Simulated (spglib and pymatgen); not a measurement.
Space group P6₃mc (No. 186); a = 4.0195 Å, b = 4.0195 Å, c = 12.9357 Å, α = 90.00°, β = 90.00°, γ = 120.00°

```
atom  site  symmetry       x       y       z
----  ----  --------  ------  ------  ------
Cd      2b       3m.  0.3333  0.6667  0.3750
Br      2a       3m.  0.0000  0.0000  0.2541
Br      2b       3m.  0.6667  0.3333  0.4959
```

In the conventional cell, repeated periodically, the Cd atom at (0.3333, 0.6667, 0.3750) of the first cell is removed; no atom relaxes.

Question: Give the symmetry of the changed crystal and its independent sites.

Answer: Trigonal, point group 3m (order 6, from 12), Pearson symbol hP5. (No energy is implied.) Sites in one of the equivalent settings:

Space group P3m1 (No. 156); a = 4.0195 Å, b = 4.0195 Å, c = 12.9357 Å, α = 90.00°, β = 90.00°, γ = 120.00°

```json
[
 {"atom": "Cd", "site": "1c", "symmetry": "3m.", "x": "0.6667", "y": "0.3333", "z": "0.8750"},
 {"atom": "Br", "site": "1a", "symmetry": "3m.", "x": "0.0000", "y": "0.0000", "z": "0.7541"},
 {"atom": "Br", "site": "1a", "symmetry": "3m.", "x": "0.0000", "y": "0.0000", "z": "0.2541"},
 {"atom": "Br", "site": "1b", "symmetry": "3m.", "x": "0.3333", "y": "0.6667", "z": "0.9959"},
 {"atom": "Br", "site": "1c", "symmetry": "3m.", "x": "0.6667", "y": "0.3333", "z": "0.4959"}
]
```

Structure: Materials Project mp-27934, relaxed with DFT. (spglib and pymatgen; tolerance 0.01 Å.)
